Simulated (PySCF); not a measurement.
Gas-phase reaction: (H₂SiO)₃ + 3 O₂ ⇌ 3 SiO(OH)₂

Energies from PySCF, thermal terms from the rigid-rotor harmonic-oscillator model, ideal gas at 1 bar. † marks an energy on the PBE0/def2-TZVP geometry and frequencies; other levels use their own. MP2 and CCSD(T) freeze the core. 6-31G* has spherical d functions here. Open shells (unrestricted): O₂ (multiplicity 3); the rest are closed-shell singlets. B3LYP is the form with VWN-RPA correlation. (H₂SiO)₃, SiO(OH)₂: computed as isolated molecules; such fragments, hydroxides, amides, oligomers or adducts are transient or little studied in the gas. MP2 isn't extrapolated to the basis-set limit. CCSD(T) isn't extrapolated to the basis-set limit.

```tsv
level	ΔH°(298 K), kJ
B3LYP/6-31G*	-916
BLYP/def2-TZVP†	-1097
CCSD(T)/def2-SVP†	-954
MP2/def2-SVP†	(withheld)
MP2/def2-TZVPP†	-1283
PBE/def2-SVP	-934
PBE0/def2-SVP†	-932
PBE0/def2-TZVP	-1079
r2SCAN/def2-TZVP†	(withheld)
LDA/def2-TZVP†	(withheld)
ωB97M-V/def2-TZVP†	(withheld)
```

Q: Fill in the missing entries.

A: 
- MP2/def2-SVP†, ΔH°(298 K), kJ: -1043
- r2SCAN/def2-TZVP†, ΔH°(298 K), kJ: -1084
- LDA/def2-TZVP†, ΔH°(298 K), kJ: -1222
- ωB97M-V/def2-TZVP†, ΔH°(298 K), kJ: -1149
